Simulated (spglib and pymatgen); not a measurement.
Space group Amm2 (No. 38); a = 4.257 Å, b = 13.290 Å, c = 7.787 Å, α = 90.00°, β = 90.00°, γ = 90.00°

```
atom  site  symmetry       x       y       z
----  ----  --------  ------  ------  ------
Ce      2a       mm2  0.0000  0.0000  0.5836
Ce      4d       m..  0.0000  0.2069  0.2064
Mg      4e       m..  0.5000  0.3782  0.3786
In      2b       mm2  0.5000  0.5000  0.7475
Au      4e       m..  0.5000  0.3309  0.0048
Au      2a       mm2  0.0000  0.0000  0.9892
```

All Ce atoms are moved by 0.15 Å along [110], the rest is kept.

### Question
What space group results, and how do the sites split?

### Answer
Triclinic, point group 1 (order 1, from 4), Pearson symbol aP9. Sites in one of the equivalent settings:

Space group P1 (No. 1); a = 4.257 Å, b = 7.702 Å, c = 7.702 Å, α = 119.27°, β = 90.00°, γ = 90.00°

```json
[
 {"atom": "Ce", "site": "1a", "symmetry": "1", "x": "0.0107", "y": "0.4057", "z": "0.4272"},
 {"atom": "Ce", "site": "1a", "symmetry": "1", "x": "0.0107", "y": "0.9898", "z": "0.5975"},
 {"atom": "Ce", "site": "1a", "symmetry": "1", "x": "0.0107", "y": "0.5760", "z": "0.0113"},
 {"atom": "Mg", "site": "1a", "symmetry": "1", "x": "0.5000", "y": "0.9996", "z": "0.2431"},
 {"atom": "Mg", "site": "1a", "symmetry": "1", "x": "0.5000", "y": "0.2431", "z": "0.9996"},
 {"atom": "In", "site": "1a", "symmetry": "1", "x": "0.5000", "y": "0.7525", "z": "0.7525"},
 {"atom": "Au", "site": "1a", "symmetry": "1", "x": "0.5000", "y": "0.3262", "z": "0.6643"},
 {"atom": "Au", "site": "1a", "symmetry": "1", "x": "0.5000", "y": "0.6643", "z": "0.3262"},
 {"atom": "Au", "site": "1a", "symmetry": "1", "x": "0.0000", "y": "0.0108", "z": "0.0108"}
]
```

The structure is the DFT-relaxed one (GGA, GGA+U or r2SCAN) of Materials Project entry mp-1227195. Worked out with spglib and pymatgen to 0.01 Å.
